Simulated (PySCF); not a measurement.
Gas-phase reaction: 2 Cu + HCl = CuH + CuCl

Energies from PySCF, thermal terms from the rigid-rotor harmonic-oscillator model, ideal gas at 1 bar. † marks an energy on the PBE0/def2-TZVP geometry and frequencies; other levels use their own. MP2 freezes the core. 6-31G* has spherical d functions here. Open shells (unrestricted): Cu (multiplicity 2); the rest are closed-shell singlets. B3LYP is the form with VWN-RPA correlation. Cu: all electrons, no relativistic terms. MP2 isn't extrapolated to the basis-set limit; its ΔH°(298 K) is -180.9 kJ in def2-SVP and -193.3 kJ in def2-TZVPP. The harmonic model lacks anharmonicity and excited electronic states, which grow with temperature; levels with a mode under 35 cm⁻¹ are left out.

ΔH° and ΔS° at 298 K: B3LYP/6-31G* -226 kJ, -88 J/K; M06-2X/def2-TZVP† -137 kJ, -86 J/K; MP2/def2-TZVPP† -193 kJ, -86 J/K.

With the heat capacities included, give log10 K (1 bar) at 600, 800, 1200, 1600, 2000 K from B3LYP/6-31G*, M06-2X/def2-TZVP†, MP2/def2-TZVPP†.


```json
[
 {"T (K)": "600", "B3LYP/6-31G*": "15.0", "M06-2X/def2-TZVP†": "7.4", "MP2/def2-TZVPP†": "12.3"},
 {"T (K)": "800", "B3LYP/6-31G*": "10.1", "M06-2X/def2-TZVP†": "4.4", "MP2/def2-TZVPP†": "8.1"},
 {"T (K)": "1200", "B3LYP/6-31G*": "5.1", "M06-2X/def2-TZVP†": "1.4", "MP2/def2-TZVPP†": "3.8"},
 {"T (K)": "1600", "B3LYP/6-31G*": "2.6", "M06-2X/def2-TZVP†": "-0.2", "MP2/def2-TZVPP†": "1.7"},
 {"T (K)": "2000", "B3LYP/6-31G*": "1.1", "M06-2X/def2-TZVP†": "-1.1", "MP2/def2-TZVPP†": "0.4"}
]
```
